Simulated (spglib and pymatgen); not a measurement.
Space group P6/mmm (No. 191); a = 4.1229 Å, b = 4.1229 Å, c = 5.1389 Å, α = 90.00°, β = 90.00°, γ = 120.00°

```json
[
 {"atom": "Ba", "site": "1a", "symmetry": "6/mmm", "x": "0.0000", "y": "0.0000", "z": "0.0000"},
 {"atom": "Si", "site": "2d", "symmetry": "-6m2", "x": "0.3333", "y": "0.6667", "z": "0.5000"}
]
```

Do the factor-group analysis of the Γ-point phonons.

Point group 6/mmm, 3 atoms in the primitive cell, 9 modes. Γ = B1g + E2g + 2A2u + 2E1u. Acoustic: A2u + E1u. IR active: A2u + E1u. Raman active: E2g. Silent: B1g. (Labels as in phonopy's character tables, standard setting.)

Coordinates from mp-7701 of the Materials Project (computed, not measured). (spglib and pymatgen; tolerance 0.01 Å.)
